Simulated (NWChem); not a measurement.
Species: C₃H₅BF₂; SMILES C=CCB(F)F

```xyz
11

B     -0.0104     1.0369    -0.0270
C     -0.6519    -0.3240    -0.4619
C      0.2236    -1.5230    -0.2787
C     -0.0829    -2.5964     0.4511
H     -0.8868    -0.1868    -1.5383
H     -1.6278    -0.4478     0.0345
H      1.1977    -1.4888    -0.7821
H     -1.0400    -2.6797     0.9768
H      0.6133    -3.4329     0.5515
F      1.2968     1.2064     0.0542
F     -0.7566     2.0949     0.2380
```
Atoms are numbered in this order, from 1.

All runs: NWChem. Pople sets run with spherical d functions. Structure relaxed at the PBE0/def2-SVP level. Total energies compare along this basis series because the functional is fixed.

```
level                 basis functions  energy (Ha)  highest occupied level (eV)  orbital gap (eV)  dipole (D)
--------------------  ---------------  -----------  ---------------------------  ----------------  ----------
CAM-B3LYP/STO-3G                   35    -337.1662                        -6.56             11.69        0.38
CAM-B3LYP/3-21G                    64    -339.9828                        -8.62             10.56        1.34
CAM-B3LYP/6-31G*                   94    -341.8250                        -8.52             10.45        1.17
CAM-B3LYP/6-31+G*                 118    -341.8496                        -8.85              9.34        1.47
CAM-B3LYP/6-311G**                138    -341.9349                        -8.81             10.31        1.33
CAM-B3LYP/6-311++G**              167    -341.9432                            ?                 ?        1.48
```

Task: Complete the blanks.

Result: 
- CAM-B3LYP/6-311++G**, highest occupied level (eV): -8.92
- CAM-B3LYP/6-311++G**, orbital gap (eV): 9.24
